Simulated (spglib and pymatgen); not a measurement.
The cell below is in an arbitrary setting: basis, origin, orientation and order of atoms are not standard.

```
CELL_PARAMETERS angstrom
     -2.44660     7.45866     3.37921
     -3.66703     4.20570     5.16241
      8.66712    -7.39755     0.98964
ATOMIC_POSITIONS crystal
  La 0.70840 0.33922 0.77378
  La 0.20840 0.49534 0.27378
  La 0.36452 0.99534 0.42990
  La 0.86452 0.83922 0.92990
  Mg 0.03646 0.16728 0.60184
  Mg 0.53646 0.66728 0.10184
  Ni 0.91637 0.78737 0.48175
  Ni 0.41637 0.04719 0.98175
  Ni 0.15655 0.54719 0.72193
  Ni 0.65655 0.28737 0.22193
```

Question: Determine the space group and list the independent atoms.

Answer: Tetragonal, point group 4/mmm, Pearson symbol tP10; the primitive cell holds 10 atoms. Sites, in one of the equivalent choices of origin:

Space group P4/mbm (No. 127); a = 7.602 Å, b = 7.602 Å, c = 3.905 Å, α = 90.00°, β = 90.00°, γ = 90.00°

```csv
atom,site,symmetry,x,y,z
La,4h,m.2m,0.3281,0.1719,0.5000
Mg,2a,4/m..,0.0000,0.0000,0.0000
Ni,4g,m.2m,0.1201,0.3799,0.0000
```

Coordinates from mp-4952 of the Materials Project (computed, not measured). Worked out with spglib and pymatgen to 0.01 Å.
